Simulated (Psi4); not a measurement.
Method: SAPT0/jun-cc-pVDZ, all electrons correlated (Psi4 1.11).

Psi4 input:

```
molecule {
0 1
C -0.76449886 -0.40748801 0.05399433
C 0.73123448 -0.45916423 -0.08881388
C 0.03325925 0.86665878 0.03480547
H -1.36660304 -0.64371893 -0.81288393
H -1.19680459 -0.72273321 0.99396783
H 1.14107593 -0.73025561 -1.05232163
H 1.31086975 -0.80931429 0.75452975
H 0.14061059 1.41345961 0.96178692
H -0.02914351 1.49255589 -0.84506486
--
1 1
Na -0.11172445 -2.93180222 -0.11365786
units angstrom
symmetry c1
no_reorient
no_com
}
set basis jun-cc-pvdz
set scf_type df
set freeze_core false
energy('sapt0')
```

Part of the output:

```
    SAPT Results
  --------------------------------------------------------------------------------------------------------
    Electrostatics                -13.68681646 [mEh]      -8.58860699 [kcal/mol]     -35.93473166 [kJ/mol]
      Elst10,r                    -13.68681646 [mEh]      -8.58860699 [kcal/mol]     -35.93473166 [kJ/mol]

    Exchange                       10.57600715 [mEh]       6.63654468 [kcal/mol]      27.76730295 [kJ/mol]
      Exch10                       10.57600715 [mEh]       6.63654468 [kcal/mol]      27.76730295 [kJ/mol]
      Exch10(S^2)                  10.54726923 [mEh]       6.61851136 [kcal/mol]      27.69185154 [kJ/mol]

    Induction                     -14.58117701 [mEh]      -9.14982671 [kcal/mol]     -38.28287497 [kJ/mol]
      Ind20,r                     -27.93689309 [mEh]     -17.53066508 [kcal/mol]     -73.34830271 [kJ/mol]
      Exch-Ind20,r                 12.19041275 [mEh]       7.64959949 [kcal/mol]      32.00592427 [kJ/mol]
      delta HF,r (2)                1.16530333 [mEh]       0.73123888 [kcal/mol]       3.05950347 [kJ/mol]

    Dispersion                     -0.24518548 [mEh]      -0.15385621 [kcal/mol]      -0.64373438 [kJ/mol]
      Disp20                       -0.29981525 [mEh]      -0.18813691 [kcal/mol]      -0.78716484 [kJ/mol]
      Exch-Disp20                   0.05462978 [mEh]       0.03428070 [kcal/mol]       0.14343046 [kJ/mol]
      Disp20 (SS)                  -0.14990763 [mEh]      -0.09406846 [kcal/mol]      -0.39358242 [kJ/mol]
      Disp20 (OS)                  -0.14990763 [mEh]      -0.09406846 [kcal/mol]      -0.39358242 [kJ/mol]
      Exch-Disp20 (SS)              0.03768382 [mEh]       0.02364695 [kcal/mol]       0.09893884 [kJ/mol]
      Exch-Disp20 (OS)              0.01694596 [mEh]       0.01063375 [kcal/mol]       0.04449161 [kJ/mol]

  Total HF                        -17.69198632 [mEh]     -11.10188902 [kcal/mol]     -46.45030368 [kJ/mol]
  Total SAPT0                     -17.93717179 [mEh]     -11.25574523 [kcal/mol]     -47.09403806 [kJ/mol]
```
